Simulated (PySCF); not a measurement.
Gas-phase reaction: 3 NH2 + HSiNH2 = Si(NH2)4 + H

Method: PySCF energies plus ideal-gas RRHO corrections (1 bar). † marks an energy on the PBE0/def2-TZVP geometry and frequencies; other levels use their own. MP2 freezes the core. 6-31G* has spherical d functions here. Open shells (unrestricted): NH2 (multiplicity 2), H (multiplicity 2); the rest are closed-shell singlets. HSiNH2, Si(NH2)4: computed as isolated molecules; such fragments, hydroxides, amides, oligomers or adducts are transient or little studied in the gas. MP2 isn't extrapolated to the basis-set limit; its ΔH°(298 K) is -819.2 kJ in def2-SVP and -885.8 kJ in def2-TZVPP. The harmonic model lacks anharmonicity and excited electronic states, which grow with temperature; levels with a mode under 35 cm⁻¹ are left out. Internal rotation in HSiNH2, Si(NH2)4 is treated as a harmonic vibration of one conformer, which makes the entropy rough.

| level | ΔE electronic, kJ | ΔH°(298 K), kJ | ΔS°(298 K), J/K | ΔG°(1800 K), kJ |
|---|---|---|---|---|
| HF/6-31G* | -601 | -570 | -383 | 67 |
| HF/def2-TZVP† | -637 | -605 | -379 | 21 |
| MP2/def2-SVP† | -850 | -819 | -379 | -193 |
| MP2/def2-TZVPP† | -917 | -886 | -379 | -260 |
| PBE0/def2-TZVP | -830 | -799 | -379 | -173 |
| LDA/def2-TZVP† | -1016 | -984 | -379 | -358 |
ΔH° is lowest at LDA/def2-TZVP† and highest at HF/6-31G*. No reference value is set beside these.
